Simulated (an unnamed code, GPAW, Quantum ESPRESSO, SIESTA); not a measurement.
One structure in several programs: TaB2Mo (P1, 4 atoms in the cell)

Self-consistent single point, at a second geometry (lattice scaled by 0.98). First geometry:

```xyz
4
Lattice="3.1221 0.0000 0.0000 0.0000 1.6116 4.2845 0.0000 -1.6116 4.2845" Properties=species:S:1:pos:R:3 pbc="T T T"
Ta    -0.0717     0.0476     1.2140
B      1.5987    -0.0027     4.7259
B      0.0483     0.0384     3.7761
Mo     1.5467    -0.0833     7.4218
```

Shared settings, as the unnamed code writes them: kpoints.mp_grid.grid = 7 7 7; scf.occupations.method = fermi_dirac; scf.occupations.width = 0.0073 Ry. Potentials and cutoffs stand in the table.

```
code                                                                                                                                 model  ΔF from the first geometry (meV/atom)  pressure (GPa)  largest force (eV/Å)       cutoff
----------------  ------------------------------------------------------------------------------------------------------------------------  -------------------------------------  --------------  --------------------  -----------
SIESTA            LDA PW92, numerical atomic orbitals TZP, PseudoDojo LDA standard norm-conserving potentials (rewritten from UPF to PSML)                                   20.5           16.16                 3.897  grid 350 Ry
unnamed                                                                                                LDA (PW92), PAW files made with PBE                                   21.5           16.18                 3.660      default
Quantum ESPRESSO                                                                       LDA (PZ), GBRV 1.5 ultrasoft (LDA) pseudopotentials                                   23.0           15.70                 3.689        40 Ry
GPAW                                                                         LDA (Perdew-Wang 92), GPAW PAW datasets LDA (gpaw-data 1.0.1)                                   18.5               –                 3.596       950 eV
```

For Quantum ESPRESSO (by 0.9 GPa) the energy change implies a higher mean pressure, against the two pressures, than for the other programs: a sign of finite-basis (Pulay) stress.

Size of the force on each atom (eV/Å): Sizes of forces hide their directions.

```json
[
 {"code": "SIESTA", "Ta1": "2.865", "B2": "1.550", "B3": "1.372", "Mo4": "3.897"},
 {"code": "unnamed code", "Ta1": "2.789", "B2": "1.377", "B3": "1.275", "Mo4": "3.660"},
 {"code": "Quantum ESPRESSO", "Ta1": "2.814", "B2": "1.395", "B3": "1.288", "Mo4": "3.689"},
 {"code": "GPAW", "Ta1": "2.749", "B2": "1.354", "B3": "1.264", "Mo4": "3.596"}
]
```

A dash marks a value that a program does not give, or that is left out as unsure.

On the unnamed code's run: spin-orbit coupling is off. Spin polarisation is off.

The spread over the programs that give each value: ΔF from the first geometry within 4.5 meV/atom; pressure within 0.48 GPa; largest force within 0.301 eV/Å.

SIESTA uses small atom-centred bases, whose incompleteness enters pressures, forces and empty levels differently from a plane-wave cutoff. The unnamed code's pressure is given at a fixed set of plane waves, as the other plane-wave codes print theirs; with its correction for the finite basis it is 16.27 GPa. The pressure of GPAW is left out: its cutoff lies under the one at which its stress was checked. The same LDA comes in different parametrisations, which differ slightly. In the force vectors, SIESTA (by 0.237) lies more than 0.08 eV/Å from the median of the plane-wave programs.

The starting cell comes from a database of computed structures (which also holds hypothetical and non-ambient phases and stackings), without a prior relaxation at this level. Its atoms were displaced at random from the sites of space group no. 38. For this run, on top of that: lattice scaled by 0.98.

Keys are those of the unnamed code.
